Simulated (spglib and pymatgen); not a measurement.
```cif
data_C2Fe2K4O14P2
_chemical_formula_sum 'K4 Fe2 P2 C2 O14'
_space_group_name_H-M_alt 'P21/m'
_space_group_IT_number 11
_space_group_name_Hall '-P 2yb'
_cell_length_a 5.58082
_cell_length_b 6.83734
_cell_length_c 9.67066
_cell_angle_alpha 90.000
_cell_angle_beta 91.365
_cell_angle_gamma 90.000
loop_
_atom_site_label
_atom_site_type_symbol
_atom_site_symmetry_multiplicity
_atom_site_Wyckoff_symbol
_atom_site_fract_x
_atom_site_fract_y
_atom_site_fract_z
_atom_site_occupancy
K1 K 4 f 0.24480 0.52090 0.24260 1
Fe1 Fe 2 e 0.76940 0.25000 0.35940 1
P1 P 2 e 0.28130 0.25000 0.56730 1
C1 C 2 e 0.73060 0.25000 0.09860 1
O1 O 2 e 0.29170 0.75000 0.02990 1
O2 O 2 e 0.93810 0.25000 0.16740 1
O3 O 2 e 0.54770 0.25000 0.18390 1
O4 O 4 f 0.24450 0.06310 0.65490 1
O5 O 2 e 0.10430 0.25000 0.43950 1
O6 O 2 e 0.54650 0.25000 0.51490 1
```

Problem. List the strongest reflections for Ag Kα radiation (λ = 0.560885 Å).

Solution. Simulated powder pattern, Ag Kα, λ = 0.560885 Å (kinematic, ideal powder, no thermal factors, no anomalous dispersion; the 30 strongest lines at most, above 1 %, up to 2θ = 30°):

| 2θ (°) | d (Å) | I/Imax (%) | hkl |
|---|---|---|---|
| 3.32 | 9.668 | 100 | (001) |
| 5.76 | 5.582 | 28 | (011)+(100) |
| 6.65 | 4.834 | 12 | (002) |
| 7.44 | 4.323 | 21 | (110) |
| 8.09 | 3.974 | 12 | (-1 1 1) |
| 8.70 | 3.697 | 14 | (-1 0 2) |
| 8.91 | 3.611 | 26 | (102) |
| 9.41 | 3.419 | 12 | (020) |
| 9.89 | 3.252 | 7.3 | (-1 1 2) |
| 9.98 | 3.223 | 7.0 | (021)+(003) |
| 11.42 | 2.820 | 14 | (-1 0 3) |
| 11.49 | 2.801 | 32 | (-1 2 1) |
| 11.53 | 2.791 | 31 | (022) |
| 11.54 | 2.790 | 33 | (200) |
| 11.57 | 2.781 | 32 | (121) |
| 11.65 | 2.762 | 22 | (103) |
| 12.35 | 2.607 | 10 | (-1 1 3) |
| 14.53 | 2.218 | 16 | (031) |
| 16.23 | 1.987 | 10.0 | (-2 2 2) |
| 16.34 | 1.974 | 8.7 | (024) |
| 16.46 | 1.960 | 6.8 | (222) |
| 17.34 | 1.861 | 7.3 | (015)+(033) |
| 17.53 | 1.841 | 9.4 | (-1 0 5) |
| 17.79 | 1.814 | 7.1 | (105) |
| 18.21 | 1.773 | 7.7 | (-1 3 3) |
| 18.75 | 1.722 | 6.3 | (302) |
| 18.89 | 1.709 | 14 | (040) |
| 19.98 | 1.616 | 6.0 | (-3 2 1) |
| 20.23 | 1.597 | 13 | (224)+(-1 3 4) |
| 22.19 | 1.457 | 8.1 | (240)+(026) |

Coordinates from mp-773453 of the Materials Project (computed, not measured). By spglib and pymatgen, symprec 0.01 Å.
